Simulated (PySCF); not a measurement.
Gas-phase reaction: 2 SbCl3 + 3 F2 ⇌ 2 SbF3 + 6 Cl

Energies from PySCF, thermal terms from the rigid-rotor harmonic-oscillator model, ideal gas at 1 bar. † marks an energy on the PBE0/def2-TZVP geometry and frequencies. Open shells (unrestricted): Cl (multiplicity 2); the rest are closed-shell singlets. Spin-orbit splitting is ignored; it lowers the true energy and changes the entropy of Cl. Sb: scalar-relativistic def2 core potential, no spin-orbit coupling.

BLYP/def2-TZVP† gives ΔH°(298 K) = -272 kJ.

Q: What do M06-2X/def2-TZVP†, LDA/def2-TZVP†, ωB97M-V/def2-TZVP† give?

A: M06-2X/def2-TZVP†: -335 kJ; LDA/def2-TZVP†: 36 kJ; ωB97M-V/def2-TZVP†: -262 kJ. For scale, ΔH°(298 K) is -272 kJ at this level, -262 kJ at ωB97M-V/def2-TZVP†, and runs from -870 to 50 kJ over the 18 levels computed.
